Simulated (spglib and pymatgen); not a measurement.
## Sm₂MgIrO₆: a form to analyse

```cif
data_Ir2Mg2O12Sm4
_chemical_formula_sum 'Sm4 Mg2 Ir2 O12'
_space_group_name_H-M_alt 'P21/c'
_space_group_IT_number 14
_space_group_name_Hall '-P 2ybc'
_cell_length_a 5.42801
_cell_length_b 5.76019
_cell_length_c 9.48535
_cell_angle_alpha 90.000
_cell_angle_beta 124.674
_cell_angle_gamma 90.000
loop_
_atom_site_label
_atom_site_type_symbol
_atom_site_symmetry_multiplicity
_atom_site_Wyckoff_symbol
_atom_site_fract_x
_atom_site_fract_y
_atom_site_fract_z
_atom_site_occupancy
Sm1 Sm 4 e 0.26883 0.43191 0.24910 1
Mg1 Mg 2 a 0.00000 0.00000 0.00000 1
Ir1 Ir 2 d 0.50000 0.00000 0.50000 1
O1 O 4 e 0.24928 0.69833 0.05444 1
O2 O 4 e 0.36585 0.20083 0.05486 1
O3 O 4 e 0.14628 0.03407 0.25217 1
```

Task: Treat the ions as point charges Sm +3, Mg +2, Ir +4, O -2: what are the Madelung potentials and the lattice sum per formula unit?

Result: Ewald energy -334.69 eV per Sm2MgIrO6 (-32292 kJ/mol). Potentials: Sm (4e) -29.20 V, Mg (2a) -28.18 V, Ir (2d) -41.86 V, O (4e at 0.249, 0.698, 0.054) 22.47 V, O (4e at 0.366, 0.201, 0.055) 22.37 V, O (4e at 0.146, 0.034, 0.252) 22.76 V (zero of potential: the cell average). This is the point-charge term alone, without repulsion, polarisation or covalency.

The structure is the DFT-relaxed one (GGA, GGA+U or r2SCAN) of Materials Project entry mp-980108. By spglib and pymatgen, symprec 0.01 Å.
